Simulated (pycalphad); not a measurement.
## Effect of Li content in Mg-Li-Al

All values are pycalphad results on the COST 507 light-alloy database (1999) (1 atm), not direct measurements. The database dates from 1999; later assessments differ in places, in temperatures and in the compounds included. Amounts are mole fractions of atoms. Kinetics are ignored, which matters at the lower temperatures.

```json
[
 {"alloy": "Mg-0.2383Li-0.4242Al (wt.%)", "liquidus (°C)": "646", "first solid": "hcp", "solidus (°C)": "640", "phases at 197 °C": "hcp 1.00"},
 {"alloy": "Mg-0.9676Li-0.4319Al (wt.%)", "liquidus (°C)": "641", "first solid": "hcp", "solidus (°C)": "633", "phases at 197 °C": "hcp 1.00"},
 {"alloy": "Mg-1.468Li-0.4372Al (wt.%)", "liquidus (°C)": "637", "first solid": "hcp", "solidus (°C)": "629", "phases at 197 °C": "hcp 1.00, ALLI under 0.01"},
 {"alloy": "Mg-1.983Li-0.4426Al (wt.%)", "liquidus (°C)": "634", "first solid": "hcp", "solidus (°C)": "624", "phases at 197 °C": "hcp 1.00, ALLI under 0.01"},
 {"alloy": "Mg-3.051Li-0.4539Al (wt.%)", "liquidus (°C)": "626", "first solid": "hcp", "solidus (°C)": "612", "phases at 197 °C": "hcp 1.00, ALLI under 0.01"}
]
```

Database names, with the compositions (at.%) that they take in these runs: ALLI: Li 50 Al 46-50 Mg 0-4.
